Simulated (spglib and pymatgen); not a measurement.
Simulated powder pattern, Fe Kα, λ = 1.93735 Å (kinematic, ideal powder, no thermal factors, no anomalous dispersion; the 14 strongest lines at most, above 1 %, up to 2θ = 90°):

| 2θ (°) | I/Imax (%) |
|---|---|
| 21.88 | 100 |
| 31.14 | 31 |
| 31.39 | 81 |
| 44.62 | 19 |
| 44.80 | 84 |
| 50.23 | 33 |
| 55.57 | 43 |
| 56.03 | 12 |
| 60.87 | 13 |
| 64.94 | 25 |
| 65.08 | 63 |
| 65.50 | 37 |
| 78.55 | 17 |
| 86.37 | 8.4 |

To which candidate does the pattern belong?
(A) MnBr2, P-3m1 (No. 164), a = b = 3.8714 Å, c = 6.4834 Å, α = β = 90.00°, γ = 120.00°
(B) Mn3Si, Fm-3m (No. 225), a = b = c = 5.6438 Å, α = β = γ = 90.00°
(C) MnI2, P-3m1 (No. 164), a = b = 4.1686 Å, c = 7.1462 Å, α = β = 90.00°, γ = 120.00°
(D) MnBe12, I4/mmm (No. 139), a = b = 7.2173 Å, c = 4.1249 Å, α = β = γ = 90.00°

D, MnBe12, I4/mmm (No. 139), a = b = 7.2173 Å, c = 4.1249 Å, α = β = γ = 90.00°

Other candidates: MnBr2, DFT-relaxed, Materials Project mp-28306; MnI2, DFT-relaxed, Materials Project mp-28013; Mn3Si, DFT-relaxed, Materials Project mp-20211.

Structure: Materials Project mp-1104792, relaxed with DFT. Worked out with spglib and pymatgen to 0.01 Å.
